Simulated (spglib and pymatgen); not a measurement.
**Cs$_{2}$MnNiF$_{6}$ in R3m**

Space group R3m, hexagonal axes (No. 160); a = 6.293 Å, b = 6.293 Å, c = 30.469 Å, α = 90.00°, β = 90.00°, γ = 120.00°

```
atom  site  symmetry       x       y       z
----  ----  --------  ------  ------  ------
Cs      3a        3m  0.0000  0.0000  0.1328
Cs      3a        3m  0.0000  0.0000  0.8684
Cs      3a        3m  0.0000  0.0000  0.2851
Cs      3a        3m  0.0000  0.0000  0.7132
Mn      3a        3m  0.0000  0.0000  0.9981
Mn      3a        3m  0.0000  0.0000  0.4072
Ni      3a        3m  0.0000  0.0000  0.5008
Ni      3a        3m  0.0000  0.0000  0.5910
F       9b        .m  0.0465  0.5232  0.1246
F       9b        .m  0.1928  0.3855  0.2115
F       9b        .m  0.0091  0.5045  0.2926
F       9b        .m  0.1639  0.3277  0.0390
```

Question: Do the factor-group analysis of the Γ-point phonons.

Answer: Point group 3m, 20 atoms in the primitive cell, 60 modes. Γ = 16A1 + 4A2 + 20E. Acoustic: A1 + E. IR active: 15A1 + 19E. Raman active: 15A1 + 19E. Silent: 4A2. (Labels as in phonopy's character tables, standard setting.)

The structure is the DFT-relaxed one (GGA, GGA+U or r2SCAN) of Materials Project entry mp-1226311. (spglib and pymatgen; tolerance 0.01 Å.)
